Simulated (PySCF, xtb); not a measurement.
B(H)(NCO)(OH) (CH2BNO2), SMILES O=C=NBO.

Geometry: B3LYP-D3(BJ)/def2-SVP. Other conformers were not sampled.

These are IEF-PCM-PBE0/def2-SVP (PySCF) values and carry that method's errors.

The values are the electrostatic part of the solvation free energy, E(continuum) − E(gas) at the gas-phase geometry, in a cavity of scaled van der Waals radii (PySCF's table); cavitation and dispersion terms are not included. In vacuum the orbital gap is 8.12 eV. The dipole moment in vacuum is 1.39 D.

Computed values in water (ε = 78.36), methanol (ε = 32.61), diethylether (ε = 4.24):
| solvent | ε | ΔG(elec) (kcal/mol) | dipole (D) | gap (eV) |
|---|---|---|---|---|
| water | 78.36 | -4.6 | 1.73 | 8.15 |
| methanol | 32.61 | -4.5 | 1.72 | 8.15 |
| diethylether | 4.24 | -3.1 | 1.62 | 8.15 |

For comparison, GFN2-xTB/ALPB(water) (xtb, at the GFN2-xTB geometry, all terms of that model) gives -5.5 kcal/mol.
